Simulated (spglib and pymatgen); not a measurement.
**Rb₃CeF₆: one structure**

A powder of Rb3CeF6 is cubic.

Simulated powder pattern, Ag Kα, λ = 0.560885 Å (kinematic, ideal powder, no thermal factors, no anomalous dispersion; the 18 strongest lines at most, above 1 %, up to 2θ = 30°):

| 2θ (°) | I/Imax (%) |
|---|---|
| 5.60 | 6.8 |
| 6.47 | 7.6 |
| 9.16 | 100 |
| 10.74 | 2.1 |
| 11.22 | 1.5 |
| 12.96 | 43 |
| 14.50 | 3.5 |
| 15.89 | 48 |
| 16.86 | 2.1 |
| 18.37 | 30 |
| 19.22 | 1.7 |
| 19.50 | 1.8 |
| 20.56 | 25 |
| 22.55 | 10 |
| 24.38 | 29 |
| 26.10 | 4.8 |
| 27.71 | 14 |
| 29.24 | 13 |

Index the lines and give the lattice centring and cell parameters.

With 1/d² = (h² + k² + l²)/a², the values of sin²θ stand in the ratios 3 : 4 : 8 : 11 : 12 : 16 : 20 : 24 : 27 : 32 : 35 : 36 : 40 : 48 : 56 : 64 : 72 : 80. Centring F, a = 9.938 Å, b = 9.938 Å, c = 9.938 Å, α = 90.00°, β = 90.00°, γ = 90.00°. Lines: 5.60° (111), 6.47° (200), 9.16° (220), 10.74° (311), 11.22° (222), 12.96° (400), 14.50° (420), 15.89° (422), 16.86° (511)+(333), 18.37° (440), 19.22° (531), 19.50° (442)+(600), 20.56° (620), 22.55° (444), 24.38° (642), 26.10° (800), 27.71° (822)+(660), 29.24° (840). The structure behind the pattern has space group Fm-3m (No. 225); the lines alone need not fix it.

The structure is the DFT-relaxed one (GGA, GGA+U or r2SCAN) of Materials Project entry mp-1078913. Worked out with spglib and pymatgen to 0.01 Å.
